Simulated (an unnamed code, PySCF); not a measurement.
The pair A = PH3 (SMILES P) (first 4 atoms), B = C3H6 (SMILES C=CC); geometry from B3LYP-D3(BJ)/def2-TZVP.
(charge 0, multiplicity 1):
```csv
atom,x (Å),y (Å),z (Å)
P,0.0702,0.0827,0.1219
H,-0.7146,-0.9666,0.6602
H,-0.1777,-0.2977,-1.2245
H,1.2775,-0.6533,0.2041
C,0.9693,-0.8816,3.5494
C,0.3926,0.3131,3.5904
C,-1.0747,0.5566,3.7388
H,0.3881,-1.7941,3.6244
H,2.0402,-0.9920,3.4379
H,1.0163,1.1990,3.5061
H,-1.4603,1.1270,2.8893
H,-1.6304,-0.3798,3.8055
H,-1.2849,1.1455,4.6361
```

Cores are frozen in the correlated methods. MP2 and its Hartree–Fock in aug-cc-pV(T+d)Z are density fitted. Rows in 6-31G* carry no dispersion term and start afresh at each structure (6-31G* with six Cartesian d functions).

Programs: unnamed code (Gaussian basis) for Hartree–Fock, density functionals and correlated methods; PySCF for 6-31G* rows. Each number belongs to the level named beside it.

Total energies (hartree), monomers frozen at their geometry in the pair:

```json
[
 {"structure": "AB", "PBE/def2-TZVPPD": "-460.7637981", "B3LYP/6-31G*": "-461.0480437", "MP2/aug-cc-pV(T+d)Z": "-460.3014883"},
 {"structure": "A in the pair's basis", "PBE/def2-TZVPPD": "-342.9841261", "B3LYP/6-31G*": "-343.1404881", "MP2/aug-cc-pV(T+d)Z": "-342.6641459"},
 {"structure": "B in the pair's basis", "PBE/def2-TZVPPD": "-117.7789385", "B3LYP/6-31G*": "-117.9086043", "MP2/aug-cc-pV(T+d)Z": "-117.6340187"},
 {"structure": "A", "PBE/def2-TZVPPD": "-342.9840298", "B3LYP/6-31G*": "-343.1402229", "MP2/aug-cc-pV(T+d)Z": "-342.6636327"},
 {"structure": "B", "PBE/def2-TZVPPD": "-117.7788628", "B3LYP/6-31G*": "-117.9073817", "MP2/aug-cc-pV(T+d)Z": "-117.6336923"}
]
```

Work out the interaction energy without and with the counterpoise correction, and the superposition error, for each level.


E(AB) − E(A) − E(B), times 627.509 kcal/mol, with the monomers in their own basis and then in the pair's basis:
- PBE/def2-TZVPPD: -0.57 uncorrected, -0.46 corrected; the monomers gain 0.11 kcal/mol from borrowed functions
- B3LYP/6-31G*: -0.28 uncorrected, 0.66 corrected; the monomers gain 0.93 kcal/mol from borrowed functions
- MP2/aug-cc-pV(T+d)Z: -2.61 uncorrected, -2.09 corrected; the monomers gain 0.53 kcal/mol from borrowed functions

The unnamed code is a quantum-chemistry and plane-wave program.
